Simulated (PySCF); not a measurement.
Gas-phase reaction: 6 GeF2 + O2 = Ge2O2 + 4 GeF3

Energies from PySCF (xtb for GFN2), thermal terms from the rigid-rotor harmonic-oscillator model, ideal gas at 1 bar. † marks an energy on the PBE0/def2-TZVP geometry and frequencies; other levels use their own. CCSD(T) freezes the core. 6-31G* has spherical d functions here. Open shells (unrestricted): O2 (multiplicity 3), GeF3 (multiplicity 2); the rest are closed-shell singlets. GFN2 has no spin-polarisation term. B3LYP is the form with VWN-RPA correlation. Ge: all electrons, no relativistic terms. Ge2O2, GeF3: computed as isolated molecules; such fragments, hydroxides, amides, oligomers or adducts are transient or little studied in the gas. CCSD(T) isn't extrapolated to the basis-set limit; its ΔH°(298 K) is -77.7 kJ in def2-SVP and -142.0 kJ in def2-TZVPP. The harmonic model lacks anharmonicity and excited electronic states, which grow with temperature; levels with a mode under 35 cm⁻¹ are left out.

```csv
level,"ΔE electronic, kJ","ΔH°(298 K), kJ","ΔS°(298 K), J/K","ΔG°(2000 K), kJ"
B3LYP/6-31G*,8,17,-329,622
BLYP/def2-TZVP†,48,60,-334,678
CCSD(T)/def2-SVP†,-89,-78,-334,540
GFN2-xTB,248,250,-259,696
HF/6-31G*,-122,-110,-344,530
M06-2X/def2-TZVP†,-213,-202,-334,416
PBE/def2-TZVP†,-43,-32,-334,586
PBE0/def2-SVP†,-79,-67,-334,551
r2SCAN/def2-TZVP†,-150,-138,-334,480
```
ΔH° is lowest at M06-2X/def2-TZVP† and highest at GFN2-xTB. No reference value is set beside these.
